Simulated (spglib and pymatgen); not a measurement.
Space group P-3m1 (No. 164); a = b = 4.0902 Å, c = 7.6093 Å, α = β = 90.00°, γ = 120.00°

```csv
atom,site,symmetry,x,y,z
Tm,1a,-3m.,0.0000,0.0000,0.0000
I,2d,3m.,0.3333,0.6667,0.2492
```

Problem. Compute the powder pattern for Fe Kα radiation (λ = 1.93735 Å).

Solution. Simulated powder pattern, Fe Kα, λ = 1.93735 Å (kinematic, ideal powder, no thermal factors, no anomalous dispersion; the 30 strongest lines at most, above 1 %, up to 2θ = 90°):

```csv
2θ (°),d (Å),I/Imax (%),hkl
14.63,7.609,48,(0001)
29.50,3.805,2.4,(0002)
31.74,3.542,1.6,(1 0 -1 0)
35.11,3.211,100,(0 1 -1 1)+(1 0 -1 1)
43.88,2.593,64,(0 1 -1 2)+(1 0 -1 2)
44.90,2.536,3.2,(0003)
56.03,2.062,28,(1 0 -1 3)+(0 1 -1 3)
56.54,2.045,31,(1 1 -2 0)
58.74,1.975,9.6,(1 1 -2 1)
61.22,1.902,8.3,(0004)
65.06,1.801,1.3,(1 1 -2 2)
68.33,1.725,16,(2 0 -2 1)+(0 2 -2 1)
74.21,1.606,15,(2 0 -2 2)+(0 2 -2 2)
74.95,1.592,4.7,(1 1 -2 3)
83.68,1.452,9.6,(0 2 -2 3)+(2 0 -2 3)
87.70,1.398,8.6,(0 1 -1 5)+(1 0 -1 5)
88.13,1.393,20,(1 1 -2 4)
```

The structure is the DFT-relaxed one (GGA, GGA+U or r2SCAN) of Materials Project entry mp-29671. Worked out with spglib and pymatgen to 0.01 Å.
